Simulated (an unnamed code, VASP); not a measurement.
# Al16B16O47 (V_O hop (2.4 A)): VASP beside the unnamed code, part 2 of 3

Wanted: the spread between two codes on one cell, functional and k mesh. The cell is taken from a series of runs on this material, whose earlier steps may have relaxed, scaled, displaced or heated it; both programs get it as it stands.

VASP 6.6.1 and the unnamed code.

So far. Step 3 (VASP: single point, PBEsol): The run ends at a pressure of -0.63 GPa, with forces up to 0.19 eV/Å.

## 4. Comparison

Known differences besides the potentials themselves: fixed occupations in the unnamed code, narrow Gaussian smearing in VASP; the cutoff is 420 eV in the unnamed code and 520 eV in VASP (PREC = Accurate, projectors in real space); the unnamed code makes its cores anew for this functional, VASP keeps those of its PBE data sets. Total energies have different zeros and are not compared.

Both answers:

| quantity | unnamed code | VASP | difference |
| --- | --- | --- | --- |
| gap on the k mesh (eV) | 3.703 | 3.699 | +0.004 |

Forces on 7 of the 79 atoms, those with the largest forces and the largest differences (eV/Å; atoms numbered as in POSCAR):

| atom | unnamed code x, y, z | VASP x, y, z |
| --- | --- | --- |
| B29 | 0.037, 0.064, 0.000 | 0.094, 0.163, 0.000 |
| O39 | 0.033, -0.014, 0.003 | 0.074, -0.096, 0.004 |
| O40 | -0.022, -0.016, 0.002 | -0.114, -0.016, 0.003 |
| O45 | -0.004, -0.026, -0.005 | 0.045, -0.108, -0.005 |
| O46 | -0.020, -0.014, -0.001 | -0.116, -0.022, -0.005 |
| O75 | -0.028, 0.020, -0.005 | -0.120, 0.017, -0.007 |
| O79 | -0.002, -0.028, -0.001 | 0.039, -0.114, 0.003 |

The forces differ by 42 meV/Å r.m.s., which is 115.4 % of the r.m.s. force of 0.036 eV/Å (both taken over all components). A gap on the mesh is an upper bound, since the band edges may lie between its points.

## 5. VASP: single point, r2SCAN, pair 2

A single point takes one fixed geometry, so differences don't come from the geometry; what else differs is listed under the comparison.

Input file INCAR:

```
SYSTEM = Al16B16O47
PREC = Accurate
ENCUT = 580
EDIFF = 1E-06
NELM = 120
ISMEAR = -1
SIGMA = 0.01
LREAL = Auto
ALGO = Normal
METAGGA = R2SCAN
LASPH = .TRUE.
NELECT = 376
NBANDS = 248
LORBIT = 11
LWAVE = .FALSE.
LCHARG = .FALSE.
ISIF = 2
ISYM = 0
GGA_COMPAT = .FALSE.
EFERMI = MIDGAP
LMIXTAU = .TRUE.
NCORE = 2
```

Input file POSCAR:

```
Al16B16O47
1.0
    4.4753042488      2.5838181127      9.1582650590
   -4.4753042488      2.5838181127      9.1582650590
    0.0000000000     -5.1676362255      9.1582650590
Al B O
16 16 47
Direct
    0.0021564152      0.9958563548      0.9958892665
    0.2464896742      0.2470774053      0.2561467065
    0.0018287324      0.0039756541      0.4987291644
    0.2498712486      0.2531982660      0.7488336674
    0.9927938387      0.5041933476      0.0021015773
    0.2464243508      0.7513058645      0.2550196097
    0.0031716086      0.4925529608      0.5013000929
    0.2467831196      0.7521169347      0.7565625481
    0.4986052201      0.0070045112      0.0013924058
    0.7679451313      0.2200474363      0.2429785816
    0.4998247124      0.9973932033      0.5003557801
    0.7503961696      0.2476589058      0.7534327545
    0.5002456943      0.4833986223      0.0096141166
    0.7486767241      0.7462800057      0.2513966958
    0.4862245381      0.5068767713      0.5291124870
    0.7756634902      0.7551122291      0.7202703351
    0.1237039434      0.1286797492      0.1231286880
    0.3818539335      0.3721308162      0.3765994402
    0.1255599713      0.1232408939      0.6264420810
    0.3683337569      0.3749397615      0.8878481939
    0.1260123919      0.6214456104      0.1286420175
    0.3734933548      0.8742753319      0.3787896650
    0.1325688241      0.6249714614      0.6227746494
    0.3727626250      0.8827806089      0.8794545413
    0.6252682466      0.1180158308      0.1282436215
    0.8689604160      0.3744223940      0.3776417746
    0.6258764145      0.1329623397      0.6180189977
    0.8775180832      0.3738847840      0.8732353750
    0.5935143798      0.6959181529      0.0174192373
    0.8810271223      0.8633018095      0.3711897291
    0.6276972917      0.6225173221      0.6289803982
    0.8720768741      0.8758502415      0.8762533819
    0.1263317706      0.4667746604      0.2822756101
    0.4698813810      0.2725751285      0.1308957423
    0.2130912380      0.3742486727      0.0385042911
    0.3728262981      0.0280359142      0.2242821437
    0.0250341001      0.2224019479      0.3777673381
    0.2802380306      0.1229687344      0.4731277394
    0.1254261963      0.4737524081      0.7788119114
    0.4727833281      0.2900802658      0.6165986876
    0.2262227538      0.3723053932      0.5285619972
    0.3797800948      0.0267741310      0.7208682131
    0.0310451265      0.2192146644      0.8744147895
    0.2788560191      0.1286191160      0.9689969664
    0.1220361210      0.9745600534      0.2780369353
    0.4639165723      0.7823876398      0.1282598019
    0.2221156533      0.8733307359      0.0304290125
    0.3886985942      0.5268416794      0.2212975889
    0.0353976718      0.7119130027      0.3765938045
    0.2886878258      0.6235309445      0.4691742304
    0.1259880740      0.9687896522      0.7810711005
    0.4728939815      0.7766817471      0.6354563550
    0.2201623090      0.8748114904      0.5335930226
    0.3682092879      0.5326121850      0.7358528775
    0.0257921830      0.7205760655      0.8776649123
    0.2830699898      0.6231128865      0.9760613193
    0.9647285923      0.2825316591      0.1227688816
    0.7226070533      0.3715463067      0.0311869104
    0.8831261176      0.0152762068      0.2155057732
    0.5367135619      0.2169839089      0.3740713307
    0.7783070374      0.1343319569      0.4597788819
    0.6271037894      0.4682616329      0.7845548957
    0.9708390123      0.2763841963      0.6272665403
    0.7150153435      0.3751527843      0.5336708180
    0.8734745840      0.0303028519      0.7213978926
    0.5250259192      0.2239710904      0.8789896405
    0.7787756542      0.1215348626      0.9732117254
    0.6251826092      0.9648689612      0.2828393341
    0.9713099385      0.7742877501      0.1259445223
    0.7174003346      0.8749140875      0.0303851684
    0.8608891205      0.5276016829      0.2232908187
    0.5269180822      0.7177711182      0.3810344188
    0.7800153910      0.6207834040      0.4727254054
    0.6291411023      0.9774252050      0.7706699933
    0.9808481728      0.7825113710      0.6154651162
    0.7256165082      0.8726711459      0.5238190950
    0.8775221594      0.5280541868      0.7179810214
    0.5398101447      0.7256039597      0.8952551612
    0.7728477760      0.6314397865      0.9568364532
```

Input file KPOINTS:

```
Points of the shifted mesh
1
Reciprocal
 0.2500000000  0.2500000000  0.2500000000 1
```

PAW data sets: Al, B and O (PBE family, release 64).

Run with:

```
$ mpirun -np 8 vasp_std
```

Numbers of over 12 decimals in the logs are rounded to 6 here.

The program printed:

```text
[banner, memory and clock lines left out]
running    8 mpi-ranks, on    1 nodes
[...]
[... a notice as in an earlier step ...]

 LDA part: xc-table for (None), standard interpolation
 POSCAR, INCAR and KPOINTS ok, starting setup
[...]
entering main loop
       N       E                     dE             d eps       ncg     rms          rms(c)
DAV:   1     0.203861009975E+04    0.20386E+04   -0.22364E+05   496   0.164E+03
DAV:   2    -0.758590329753E+03   -0.27972E+04   -0.27071E+04   592   0.359E+02
DAV:   3    -0.917160564869E+03   -0.15857E+03   -0.15745E+03   592   0.867E+01
DAV:   4    -0.918990901894E+03   -0.18303E+01   -0.18261E+01   576   0.101E+01
DAV:   5    -0.919017740581E+03   -0.26839E-01   -0.26823E-01   576   0.118E+00BRMIX: very serious problems
 the old and the new charge density differ
 old charge density:   378.00000 new  376.00000
    0.478E+01
DAV:   6    -0.803249571272E+03    0.11577E+03   -0.13665E+02   544   0.220E+01    0.191E+01
DAV:   7    -0.754712281632E+03    0.48537E+02   -0.17020E+01   568   0.115E+01    0.110E+01
DAV:   8    -0.811287617839E+03   -0.56575E+02   -0.17411E+01   520   0.100E+01    0.428E+00
DAV:   9    -0.746236670997E+03    0.65051E+02   -0.11800E+01   512   0.820E+00    0.161E+00
[...]
DAV:  21    -0.751866365537E+03   -0.97573E-05   -0.58727E-06   528   0.842E-03    0.137E-03
DAV:  22    -0.751866369296E+03   -0.37591E-05   -0.18609E-06   352   0.494E-03    0.950E-04
DAV:  23    -0.751866370214E+03   -0.91746E-06   -0.19123E-07   304   0.135E-03
   1 F= -.75186637E+03 E0= -.75186637E+03  d E =0.000000E+00
```

Hardware: 8 MPI ranks of AMD EPYC 7R43 (Zen 3), shared host.

From OUTCAR (step 5):

```text
  Total      -25.7369607    -21.9235888    -24.4839410      1.5246077     -1.5335169     -9.3445299
  in kB      -64.8961419    -55.2806661    -61.7366335      3.8443219     -3.8667865    -23.5623757
  external PRESSURE =     -60.6378138 kB  Pullay stress =       0.0000000 kB

 POSITION                                       TOTAL-FORCE (eV/Angst)
 -----------------------------------------------------------------------------------
     -4.44711     -2.56771     18.26068        -0.004819     -0.020975      0.005049
     -0.00263     -0.04839      6.86608        -0.009233     -0.001610      0.002795
     -0.00961     -2.56225      4.62065         0.023331      0.000941      0.009127
     -0.01489     -2.56986     11.46526        -0.019241     -0.003054     -0.010637
      2.18664      3.85708     13.72905        -0.007864     -0.028833     -0.011966
     -2.25950      1.26010     11.47301         0.008230     -0.029453      0.015329
     -2.19013     -1.30967      9.13102         0.006902      0.011579     -0.002287
     -2.26152     -1.32866     16.07699         0.007907     -0.001861     -0.000671
      2.20006      1.29921      4.64326        -0.012442     -0.018846      0.056205
      2.45201      1.29717     11.27356         0.065799      0.007769     -0.052670
     -2.22677      1.28288     18.29431         0.009822     -0.012816     -0.001476
      2.24990     -1.31467     16.04059         0.008687     -0.000640      0.004848
      0.07540      2.49188      9.09652         0.031962     -0.029436     -0.038137
      0.01073      2.56357     15.99357        -0.014298     -0.006913     -0.031213
[...]
-----------------------------------------------------------------------------------
    total drift:                               -0.010320     -0.001558     -0.002074

  FREE ENERGIE OF THE ION-ELECTRON SYSTEM (eV)
  ---------------------------------------------------
  free  energy   TOTEN  =      -751.8663702137 eV

  energy  without entropy=     -751.8663702137  energy(sigma->0) =     -751.86637021

[... 3 further parts left out ...]
[key lines of the parts left out:]
E-fermi :   7.1888
```

The run ends at a pressure of -6.06 GPa, with forces up to 0.27 eV/Å.

## 6. The unnamed code: single point, r2SCAN, pair 2

The same cell, functional, mesh and smearing now go to the unnamed code.

The cell is taken from a series of runs on this material, whose earlier steps may have relaxed, scaled, displaced or heated it; both programs get it as it stands.

Input file input.yaml:

```yaml
crystal:
  lattice:
    - [4.47530425, 2.58381811, 9.15826506]
    - [-4.47530425, 2.58381811, 9.15826506]
    - [0.0, -5.16763623, 9.15826506]
  atoms:
    - { symbol: Al, position: [0.00215642, -0.00414365, -0.00411073] }
    - { symbol: Al, position: [0.24648967, 0.24707741, 0.25614671] }
    - { symbol: B, position: [0.12370394, 0.12867975, 0.12312869] }
    - { symbol: B, position: [0.38185393, 0.37213082, 0.37659944] }
    - { symbol: O, position: [0.12633177, 0.46677466, 0.28227561] }
    - { symbol: O, position: [0.46988138, 0.27257513, 0.13089574] }
    - { symbol: O, position: [0.21309124, 0.37424867, 0.03850429] }
    - { symbol: O, position: [0.3728263, 0.02803591, 0.22428214] }
    - { symbol: O, position: [0.0250341, 0.22240195, 0.37776734] }
    - { symbol: O, position: [0.28023803, 0.12296873, 0.47312774] }
    - { symbol: Al, position: [0.00182873, 0.00397565, 0.49872916] }
    - { symbol: Al, position: [0.24987125, 0.25319827, 0.74883367] }
    - { symbol: B, position: [0.12555997, 0.12324089, 0.62644208] }
    - { symbol: B, position: [0.36833376, 0.37493976, 0.88784819] }
    - { symbol: O, position: [0.1254262, 0.47375241, 0.77881191] }
    - { symbol: O, position: [0.47278333, 0.29008027, 0.61659869] }
    - { symbol: O, position: [0.22622275, 0.37230539, 0.528562] }
    - { symbol: O, position: [0.37978009, 0.02677413, 0.72086821] }
    - { symbol: O, position: [0.03104513, 0.21921466, 0.87441479] }
    - { symbol: O, position: [0.27885602, 0.12861912, 0.96899697] }
    - { symbol: Al, position: [-0.00720616, 0.50419335, 0.00210158] }
    - { symbol: Al, position: [0.24642435, 0.75130586, 0.25501961] }
    - { symbol: B, position: [0.12601239, 0.62144561, 0.12864202] }
    - { symbol: B, position: [0.37349335, 0.87427533, 0.37878966] }
    - { symbol: O, position: [0.12203612, 0.97456005, 0.27803694] }
    - { symbol: O, position: [0.46391657, 0.78238764, 0.1282598] }
    - { symbol: O, position: [0.22211565, 0.87333074, 0.03042901] }
    - { symbol: O, position: [0.38869859, 0.52684168, 0.22129759] }
    - { symbol: O, position: [0.03539767, 0.711913, 0.3765938] }
    - { symbol: O, position: [0.28868783, 0.62353094, 0.46917423] }
    - { symbol: Al, position: [0.00317161, 0.49255296, 0.50130009] }
    - { symbol: Al, position: [0.24678312, 0.75211693, 0.75656255] }
    - { symbol: B, position: [0.13256882, 0.62497146, 0.62277465] }
    - { symbol: B, position: [0.37276263, 0.88278061, 0.87945454] }
    - { symbol: O, position: [0.12598807, 0.96878965, 0.7810711] }
    - { symbol: O, position: [0.47289398, 0.77668175, 0.63545636] }
    - { symbol: O, position: [0.22016231, 0.87481149, 0.53359302] }
    - { symbol: O, position: [0.36820929, 0.53261218, 0.73585288] }
    - { symbol: O, position: [0.02579218, 0.72057607, 0.87766491] }
    - { symbol: O, position: [0.28306999, 0.62311289, 0.97606132] }
    - { symbol: Al, position: [0.49860522, 0.00700451, 0.00139241] }
    - { symbol: Al, position: [0.76794513, 0.22004744, 0.24297858] }
    - { symbol: B, position: [0.62526825, 0.11801583, 0.12824362] }
    - { symbol: B, position: [0.86896042, 0.37442239, 0.37764177] }
    - { symbol: O, position: [0.96472859, 0.28253166, 0.12276888] }
    - { symbol: O, position: [0.72260705, 0.37154631, 0.03118691] }
    - { symbol: O, position: [0.88312612, 0.01527621, 0.21550577] }
    - { symbol: O, position: [0.53671356, 0.21698391, 0.37407133] }
    - { symbol: O, position: [0.77830704, 0.13433196, 0.45977888] }
    - { symbol: Al, position: [0.49982471, -0.0026068, 0.50035578] }
    - { symbol: Al, position: [0.75039617, 0.24765891, 0.75343275] }
    - { symbol: B, position: [0.62587641, 0.13296234, 0.618019] }
    - { symbol: B, position: [0.87751808, 0.37388478, 0.87323538] }
    - { symbol: O, position: [0.62710379, 0.46826163, 0.7845549] }
    - { symbol: O, position: [0.97083901, 0.2763842, 0.62726654] }
    - { symbol: O, position: [0.71501534, 0.37515278, 0.53367082] }
    - { symbol: O, position: [0.87347458, 0.03030285, 0.72139789] }
    - { symbol: O, position: [0.52502592, 0.22397109, 0.87898964] }
    - { symbol: O, position: [0.77877565, 0.12153486, 0.97321173] }
    - { symbol: Al, position: [0.50024569, 0.48339862, 0.00961412] }
    - { symbol: Al, position: [0.74867672, 0.74628001, 0.2513967] }
    - { symbol: B, position: [0.59351438, 0.69591815, 0.01741924] }
    - { symbol: B, position: [0.88102712, 0.86330181, 0.37118973] }
    - { symbol: O, position: [0.62518261, 0.96486896, 0.28283933] }
    - { symbol: O, position: [0.97130994, 0.77428775, 0.12594452] }
    - { symbol: O, position: [0.71740033, 0.87491409, 0.03038517] }
    - { symbol: O, position: [0.86088912, 0.52760168, 0.22329082] }
    - { symbol: O, position: [0.52691808, 0.71777112, 0.38103442] }
    - { symbol: O, position: [0.78001539, 0.6207834, 0.47272541] }
    - { symbol: Al, position: [0.48622454, 0.50687677, 0.52911249] }
    - { symbol: Al, position: [0.77566349, 0.75511223, 0.72027034] }
    - { symbol: B, position: [0.62769729, 0.62251732, 0.6289804] }
    - { symbol: B, position: [0.87207687, 0.87585024, 0.87625338] }
    - { symbol: O, position: [0.6291411, 0.97742521, 0.77066999] }
    - { symbol: O, position: [0.98084817, 0.78251137, 0.61546512] }
    - { symbol: O, position: [0.72561651, 0.87267115, 0.5238191] }
    - { symbol: O, position: [0.87752216, 0.52805419, 0.71798102] }
    - { symbol: O, position: [0.53981014, 0.72560396, 0.89525516] }
    - { symbol: O, position: [0.77284778, 0.63143979, 0.95683645] }
total_charge: 2
basis:
  ecutwfc: 500
  xc_grid: 2
hamiltonian:
  xc: r2scan
kpoints:
  mp_grid: { grid: [1, 1, 1], shift: [0.25, 0.25, 0.25] }
scf:
  occupations: { method: fermi_dirac, width: 0.01 }
  max_iter: 150
output:
  forces: true
  eigenvalues: true
checkpoint:
  write: "../qp2.start.r2scan.run"
  compress: false
  write_wavefunctions: false
  write_every: 100000
```

Run with:

```
$ dft run input.yaml --threads 4 --pin off --max-ram 14131MiB --backend cpu --events-out ev --progress --plain --runs-dir out
```

The program printed:

```text
[...]
Crystal: 79 atoms, lattice volume = 635.403 Å³
Basis set: ecut = 500 eV, 16041 PW (Γ), exchange–correlation on 160×160×160 points (8 copies of the dense FFT grid, shifted against one another)
Bands: 267, of which v1, the nominal top of the filled ones, is band 188 counted from 1 (187 counted from 0)
Symmetry: 1 space group operations
[...]
k-points: 1
[...]
atom   8  O      0.08068376    -0.12652998    -0.00004476
[...]
atom  76  O      0.12938592     0.10015570     0.03849607
  atom  77  O      0.06227838    -0.11510207     0.01523535
  atom  78  O     -0.07273228    -0.02092600     0.08760794
  atom  79  O     -0.25021317    -0.07225094    -0.13974149
  max |Σ_I F_I| component: 2.95e-4 eV/Å
--- Band table (eV) ---
  k-point 0: bands = [... 184 lower, 6.4735, 6.5176, 6.6722, 6.7047, 12.2315, 13.5949, 13.7492, 13.9203, ... 26 higher]
[key lines of the parts left out:]
SCF converged after 9 iterations
Free energy (F): -38001.269322 eV
Fermi energy:    9.468252 eV
```

Wall time 9.2 s (4 threads of Intel Xeon Platinum 8559C (Emerald Rapids), shared host); peak memory 1.8 GiB.

## 7. Comparison

What differs besides the data sets and the points named for the pairs above, as far as they apply: VASP keeps PBE cores, the unnamed code makes them for the functional; the cutoff is 500 eV in the unnamed code and 580 eV in VASP (PREC = Accurate, projectors in real space). Total energies have different zeros and are not compared.

The two programs side by side:

| quantity | unnamed code | VASP | difference |
| --- | --- | --- | --- |
| gap on the k mesh (eV) | 5.527 | 5.509 | +0.018 |

Forces on 8 of the 79 atoms, those with the largest forces and the largest differences (eV/Å; atoms numbered as in POSCAR):

| atom | unnamed code x, y, z | VASP x, y, z |
| --- | --- | --- |
| B29 | 0.010, 0.014, 0.230 | 0.052, -0.035, 0.255 |
| O35 | 0.107, 0.165, 0.024 | 0.047, 0.065, 0.019 |
| O42 | 0.096, -0.189, 0.036 | 0.046, -0.088, 0.034 |
| O46 | 0.179, 0.206, -0.207 | 0.083, 0.175, -0.189 |
| O47 | 0.117, 0.180, 0.030 | 0.068, 0.079, 0.028 |
| O48 | 0.083, -0.173, -0.037 | 0.023, -0.065, -0.030 |
| O74 | -0.102, 0.157, 0.000 | -0.035, 0.042, -0.004 |
| O79 | -0.250, -0.072, -0.140 | -0.140, -0.016, -0.092 |

The forces differ by 52 meV/Å r.m.s., which is 133.0 % of the r.m.s. force of 0.039 eV/Å (both taken over all components). A gap on the mesh is an upper bound, since the band edges may lie between its points. The cell carries a charge of +2 e against a uniform background, so its pressure also hangs on how the neutralising background is counted, and in a defect's cell a gap may be the spacing between its levels.

(Continued in part 3 of 3.)

[Lines on the potential files, build, host, timing and source positions are cut from VASP's logs without a mark.]

[Logs are printed without paths, hosts, clocks, repeated set-up lines and the standing remarks that a program may print on its own settings, such as how far it seeks lower states.]

[Hosts, paths, dates, database ids (printed as entryN), source tags and the programs' standing remarks are cut or masked in the printed files.]

[VASP runs that did not converge can be left out without a line of their own.]
